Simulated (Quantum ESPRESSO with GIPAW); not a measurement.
# 17O lines in one cell of Be5Zn3O8: counting Be neighbours

One ordered cell of 16 atoms, built on the structure of ZnO, with part of the sites taken by another element. Each O has 4 neighbours, n of them Be and the rest Zn. The table gives each site's shielding less the mean over all O atoms of the cell; the macroscopic shape term cancels in that difference. The pure end compounds are not shown. GIPAW with PBEsol and plane-wave PAW files from pslibrary 1.0.0 recipes (Zn dn, O n, Be n), cutoffs 55 and 330 Ry, a 4×4×5 mesh in every shielding run (Quantum ESPRESSO with GIPAW, a patched development version), without spin-orbit coupling. Atoms and cell are relaxed in pw.x beforehand, with a coarser mesh. The cell was built from an entry of the Crystallography Open Database, taken as a prototype, and need not be a stable phase.

The cell as used in the shielding run:

```
Zn O Be
1.0
     5.87044   -0.09106   -0.00776
    -3.01408    5.03843    0.00776
    -0.00675    0.00390    4.63022
Zn O Be
3 8 5
Direct
  0.32179 0.67821 0.00000
  0.16533 0.31484 0.50042
  0.68516 0.83467 0.50042
  0.15311 0.29977 0.92113
  0.14498 0.85502 0.85652
  0.66550 0.33450 0.85908
  0.70023 0.84689 0.92113
  0.35103 0.14916 0.35669
  0.31352 0.68648 0.42163
  0.81170 0.18830 0.34942
  0.85084 0.64897 0.35669
  0.33298 0.16225 0.99729
  0.83325 0.16675 0.00672
  0.83775 0.66702 0.99729
  0.16375 0.83625 0.49885
  0.66906 0.33094 0.48880
```

```
atom  like atoms  mean bond (Å)  n  σ_iso − mean, O (ppm)
   9           1          1.838  1                    6.8
   4           2          1.803  2                   -4.0
  10           1          1.766  2                      ?
   8           2          1.749  3                    1.9
   5           1          1.736  3                    2.0
   6           1          1.781  4                  -12.9
```

**Task.** Fit σ_iso − mean, O against x, the number n of Be neighbours; judge whether a straight line is enough, and predict the withheld row (x = 2).

1. The 5 known rows give Σx = 13, Σy = -6.2, Σx² = 39 and Σxy = -41.1.

2. Slope b = (nΣxy − ΣxΣy)/(nΣx² − (Σx)²) = -4.8038 and intercept a = (Σy − bΣx)/n = 11.2500 ppm.

3. Residuals y − a − bx, in the order of the table: +0.4, -5.6, +5.1, +5.2, -4.9 ppm; r.m.s. 4.7 ppm, R² = 0.525. The line accounts for 52 % of the variance, but single rows lie well off it, so it is a rough guide only.

4. At x = 2, inside the fitted range, the line gives 1.6 ppm.

5. The run gives 8.4 ppm. The line misses by -6.8 ppm; that is within twice the r.m.s. of the fit.

On the line each Be in place of Zn lowers the shielding by 4.8 ppm within this cell. Sites of the same n differ by up to 12.4 ppm, through bond lengths and farther neighbours. As a check without any fit, the differences weighted by the numbers of like atoms sum to zero, which fixes the withheld value up to rounding.

Measured cost of this study's runs, whether or not they are used above (PBEsol, Be5Zn3O8, 16 atoms, cutoff 55 Ry), all on 4 MPI ranks of Arm Neoverse V2, shared host:

| program | run | k-mesh | wall time |
| --- | --- | --- | --- |
| Quantum ESPRESSO's pw.x | cell relaxation | 2×2×3 | 12 min |
| Quantum ESPRESSO's pw.x | SCF | 4×4×5 | 4.3 min |
| Quantum ESPRESSO's gipaw.x | NMR shieldings | 4×4×5 | 42 min |

Each time is that of one step. Some steps read the files of earlier runs, which need not all be listed here.

[Logs are printed without paths, hosts, clocks, repeated set-up lines and the standing remarks that a program may print on its own settings, such as how far it seeks lower states.]

[Hosts, paths, dates, database ids (printed as entryN), source tags and the programs' standing remarks are cut or masked in the printed files.]

[This study's Quantum ESPRESSO runs used a patched development version (8.0dev).]
